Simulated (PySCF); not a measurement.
Gas-phase reaction: 2 Al + 4 HCl = 2 AlHCl2 + H2

Energies from PySCF, thermal terms from the rigid-rotor harmonic-oscillator model, ideal gas at 1 bar. † marks an energy on the PBE0/def2-TZVP geometry and frequencies. MP2 and CCSD(T) freeze the core. Open shells (unrestricted): Al (multiplicity 2); the rest are closed-shell singlets. Spin-orbit splitting is ignored; it lowers the true energy and changes the entropy of Al. B3LYP is the form with VWN-RPA correlation. AlHCl2: computed as isolated molecules; such fragments, hydroxides, amides, oligomers or adducts are transient or little studied in the gas. MP2 isn't extrapolated to the basis-set limit. CCSD(T) isn't extrapolated to the basis-set limit.

CCSD(T)/def2-TZVPP† gives ΔH°(298 K) = -983 kJ.

**Question.** What do B3LYP/def2-TZVP†, ωB97X-V/def2-TZVP†, MP2/def2-TZVPP† give?

**Answer.** B3LYP/def2-TZVP†: -983 kJ; ωB97X-V/def2-TZVP†: -1046 kJ; MP2/def2-TZVPP†: -1035 kJ. For scale, ΔH°(298 K) is -983 kJ at this level, -1033 kJ at ωB97M-V/def2-TZVP†, and runs from -1602 to -927 kJ over the 20 levels computed.
